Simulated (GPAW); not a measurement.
Troubleshooting GPAW: a failed run on K3GaF6 (Fm-3m, 10 atoms in the cell). The aim is a self-consistent single point with DFT LDA (Perdew-Wang 92), plane waves, GPAW PAW datasets LDA (gpaw-data 1.0.1).

Cell that was meant: a = 6.1505 Å, b = 6.1505 Å, c = 6.1505 Å, α = 60.00°, β = 60.00°, γ = 60.00°.

Part of the input:

```python

calc = GPAW(mode=PW(900),
            xc='LDA',
            setups={'Ga': 'pv'},
            kpts=(4, 4, 4),
            occupations={'name': 'fixed-uniform'},
            nbands=-4,
```

Log, with long lists cut:

```
Input parameters:
  convergence: {bands: -2,
                density: 1e-05}
  kpts: [4 4 4]
  maxiter: 100
  mode: {ecut: 900.0000000000001,
         name: pw}
  nbands: -4
  occupations: {name: fixed-uniform}
  setups: {Ga: pv}
  symmetry: {symmorphic: False,
             tolerance: 0.0005}

Traceback (most recent call last):
   [... frames left out ...]
FileNotFoundError: Could not find required PAW dataset file "Ga.pv.LDA".

You need to set the GPAW_SETUP_PATH environment variable to point to
the directories where PAW dataset and basis files are stored.  See
https://gpaw.readthedocs.io/install.html#install-paw-datasets
for details.
```

Read the log: what does the program object to, and what is the fix?

The fault is a potential or basis that cannot be found. The input names a file or set that is not where the program looks, or that does not exist under that name. To fix it, correct the name or place the file. The program stopped before any SCF iteration.

An input that runs soundly differs in these lines (not the only fix; some lines may just follow from the change or write a value another way):
```diff
-            setups={'Ga': 'pv'},
```

With that input, the run converged in 75 iterations: free energy E − TS (from the program's reference atoms) -50.0153 eV; top of the valence band (on the code's own zero) -0.89 eV; gap on the k-point mesh 5.95 eV; largest force (vector length) 0.321 eV/Å (DFT LDA (Perdew-Wang 92), plane waves, GPAW PAW datasets LDA (gpaw-data 1.0.1)).

On the sound input: the starting cell comes from a database of computed structures (which also holds hypothetical and non-ambient phases and stackings), without a prior relaxation at this level.
